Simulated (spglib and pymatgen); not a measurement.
Space group Pnma (No. 62); a = 8.6848 Å, b = 3.5437 Å, c = 9.9554 Å, α = β = γ = 90.00°

```
atom  site  symmetry       x       y       z
----  ----  --------  ------  ------  ------
Na      4c       .m.  0.0721  0.2500  0.6035
Na      4c       .m.  0.1725  0.2500  0.9467
B       4c       .m.  0.1374  0.2500  0.2412
H       4c       .m.  0.4031  0.2500  0.2713
O       4c       .m.  0.4962  0.2500  0.3370
O       4c       .m.  0.1285  0.2500  0.3782
O       4c       .m.  0.2709  0.2500  0.1683
```

### Question
Generate every atomic position in the conventional cell.

### Answer
28 atoms, in fractional coordinates:

```tsv
atom	x	y	z
Na	0.0721	0.2500	0.6035
Na	0.4279	0.7500	0.1035
Na	0.5721	0.2500	0.8965
Na	0.9279	0.7500	0.3965
Na	0.1725	0.2500	0.9467
Na	0.3275	0.7500	0.4467
Na	0.6725	0.2500	0.5533
Na	0.8275	0.7500	0.0533
B	0.1374	0.2500	0.2412
B	0.3626	0.7500	0.7412
B	0.6374	0.2500	0.2588
B	0.8626	0.7500	0.7588
H	0.0969	0.7500	0.7713
H	0.4031	0.2500	0.2713
H	0.5969	0.7500	0.7287
H	0.9031	0.2500	0.2287
O	0.0038	0.7500	0.8370
O	0.4962	0.2500	0.3370
O	0.5038	0.7500	0.6630
O	0.9962	0.2500	0.1630
O	0.1285	0.2500	0.3782
O	0.3715	0.7500	0.8782
O	0.6285	0.2500	0.1218
O	0.8715	0.7500	0.6218
O	0.2291	0.7500	0.6683
O	0.2709	0.2500	0.1683
O	0.7291	0.7500	0.8317
O	0.7709	0.2500	0.3317
```

The structure is the DFT-relaxed one (GGA, GGA+U or r2SCAN) of Materials Project entry mp-556125. Analysis: spglib and pymatgen, 0.01 Å.
